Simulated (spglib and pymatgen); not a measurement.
```
CELL_PARAMETERS angstrom
      9.49069     0.00000     0.00000
      0.00000     9.49069     0.00000
      0.00000     0.00000     2.94725
ATOMIC_POSITIONS crystal
  Mg 0.32323 0.82323 0.00000
  Mg 0.67677 0.17677 0.00000
  Mg 0.17677 0.32323 0.00000
  Mg 0.82323 0.67677 0.00000
  Zn 0.50000 0.50000 0.00000
  Zn 0.00000 0.00000 0.00000
  B  0.12690 0.62690 0.00000
  B  0.87310 0.37310 0.00000
  B  0.37310 0.12690 0.00000
  B  0.62690 0.87310 0.00000
  Ir 0.57054 0.71563 0.50000
  Ir 0.42946 0.28437 0.50000
  Ir 0.28437 0.57054 0.50000
  Ir 0.71563 0.42946 0.50000
  Ir 0.07054 0.78437 0.50000
  Ir 0.92946 0.21563 0.50000
  Ir 0.78437 0.92946 0.50000
  Ir 0.21563 0.07054 0.50000
  Ir 0.00000 0.50000 0.50000
  Ir 0.50000 0.00000 0.50000
```

Question: Compute the reciprocal basis b1, b2, b3 (a_i·b_j = 2π δ_ij).

Answer: rows in 1/Å:
```
0.6620  0.0000  0.0000
0.0000  0.6620  0.0000
0.0000  0.0000  2.1319
```

Zone volume 0.9344 Å⁻³.

Question: How many irreducible k-points remain of a Γ-centred 6×6×16 mesh, with time reversal?

Answer: 90 of 576.

Coordinates from mp-865031 of the Materials Project (computed, not measured). By spglib and pymatgen, symprec 0.01 Å.
